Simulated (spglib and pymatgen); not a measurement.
## Ca in P4₁2₁2

Space group P4₁2₁2 (No. 92); a = b = 4.561 Å, c = 16.031 Å, α = β = γ = 90.00°

```tsv
atom	site	symmetry	x	y	z
Ca	8b	1	0.5071	0.0166	0.0624
```

Question: Generate every atomic position in the conventional cell.

Answer: 8 atoms, in fractional coordinates:

```json
[
 {"atom": "Ca", "x": "0.0071", "y": "0.4834", "z": "0.6876"},
 {"atom": "Ca", "x": "0.0166", "y": "0.5071", "z": "0.9376"},
 {"atom": "Ca", "x": "0.4834", "y": "0.0071", "z": "0.3124"},
 {"atom": "Ca", "x": "0.4929", "y": "0.9834", "z": "0.5624"},
 {"atom": "Ca", "x": "0.5071", "y": "0.0166", "z": "0.0624"},
 {"atom": "Ca", "x": "0.5166", "y": "0.9929", "z": "0.8124"},
 {"atom": "Ca", "x": "0.9834", "y": "0.4929", "z": "0.4376"},
 {"atom": "Ca", "x": "0.9929", "y": "0.5166", "z": "0.1876"}
]
```

The structure is the DFT-relaxed one (GGA, GGA+U or r2SCAN) of Materials Project entry mp-1078638. Analysis: spglib and pymatgen, 0.01 Å.
